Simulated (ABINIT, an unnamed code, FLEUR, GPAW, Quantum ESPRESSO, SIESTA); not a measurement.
# BeS (F-43m, 2 atoms in the cell) computed with different codes at matched settings

Self-consistent single point.

```
BeS
1.0
    0.00000     2.39594     2.39594
    2.39594     0.00000     2.39594
    2.39594     2.39594     0.00000
Be S
1 1
Cartesian
  0.00000   0.00000   0.00000
  3.59392   3.59392   3.59392
```

Shared settings, as the unnamed code writes them: kpoints.mp_grid.grid = 2 2 2; scf.occupations.method = fixed. Potentials and cutoffs stand in the table.

```tsv
code	model	pressure (GPa)	gap on the mesh (eV)	cutoff
unnamed code	PBE, default PAW files	17.52	2.850	420 eV
FLEUR	PBE, all-electron FLAPW (FLEUR), scalar-relativistic valence	–	2.854	Kmax 4 1/bohr
SIESTA	GGA PBE, numerical atomic orbitals DZP, PseudoDojo PBE standard norm-conserving potentials (rewritten from UPF to PSML)	18.01	2.713	grid 300 Ry
ABINIT	PBE, PAW (JTH v2.0 PBE PAW)	17.40	2.849	21 Ha
Quantum ESPRESSO	PBE, SSSP 1.1.2 efficiency (PBE) pseudopotentials	17.45	2.855	40 Ry
GPAW	PBE, GPAW PAW datasets PBE (gpaw-data 1.0.1)	18.40	2.841	800 eV
```

A dash marks a value that a program does not give, or that is left out as unsure.

Gaps are read on the mesh.

The spread over the programs that give each value: pressure within 1.00 GPa; gap on the mesh within 0.142 eV.

SIESTA uses small atom-centred bases, whose incompleteness enters pressures, forces and empty levels differently from a plane-wave cutoff. FLEUR treats all electrons, but the usual bases taken here (sphere radii, linearisation, local orbitals, empty states) were not tested for convergence, so the values are no reference for the others. The unnamed code's pressure is given at a fixed set of plane waves, as the other plane-wave codes print theirs. In the gap, SIESTA (by 0.136) lies more than 0.12 eV from the median of the plane-wave programs.

On the base mesh (8 8 8) the same programs gave: the unnamed code pressure 5.35 GPa, gap on the mesh 3.026 eV; Quantum ESPRESSO pressure 5.29 GPa, gap on the mesh 3.029 eV; ABINIT pressure 5.21 GPa, gap on the mesh 3.025 eV; GPAW pressure 6.17 GPa, gap on the mesh 3.017 eV; FLEUR gap on the mesh 3.028 eV; SIESTA pressure 3.78 GPa, gap on the mesh 2.937 eV.

The values differ from the base mesh's, so the mesh still matters here: the table compares the programs at equal settings.

The starting cell comes from a database of computed structures (which also holds hypothetical and non-ambient phases and stackings), without a prior relaxation at this level. Its lattice was rescaled by a random factor within 2.5 % of one.

Left out of this page: CP2K (on another mesh); Elk (not drawn, or without a comparable value).

Keys are those of the unnamed code.
